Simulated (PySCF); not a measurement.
Gas-phase reaction: SnI4 + 2 Br2 ⇌ SnBr4 + 2 I2

Energies from PySCF, thermal terms from the rigid-rotor harmonic-oscillator model, ideal gas at 1 bar. † marks an energy on the PBE0/def2-TZVP geometry and frequencies. MP2 freezes the core. All species are closed-shell singlets. I, Sn: scalar-relativistic def2 core potential, no spin-orbit coupling. Br: all electrons, no relativistic terms. MP2 isn't extrapolated to the basis-set limit; its ΔH°(298 K) is -149.2 kJ in def2-SVP and -134.2 kJ in def2-TZVPP. The harmonic model lacks anharmonicity and excited electronic states, which grow with temperature; levels with a mode under 35 cm⁻¹ are left out. Soft modes under 120 cm⁻¹ make the harmonic entropy rough for SnI4, SnBr4.

ΔH° and ΔS° at 298 K: BLYP/def2-TZVP† -139 kJ, -3 J/K; HF/def2-TZVP† -172 kJ, -3 J/K; MP2/def2-TZVPP† -134 kJ, -3 J/K.

Question: With the heat capacities included, give log10 K (1 bar) at 500, 1000, 1400, 1600, 2000 K from BLYP/def2-TZVP†, HF/def2-TZVP†, MP2/def2-TZVPP†.

Answer: 
```tsv
T (K)	BLYP/def2-TZVP†	HF/def2-TZVP†	MP2/def2-TZVPP†
500	14.3	17.8	13.8
1000	7.1	8.8	6.8
1400	5.0	6.2	4.8
1600	4.4	5.4	4.2
2000	3.4	4.3	3.3
```
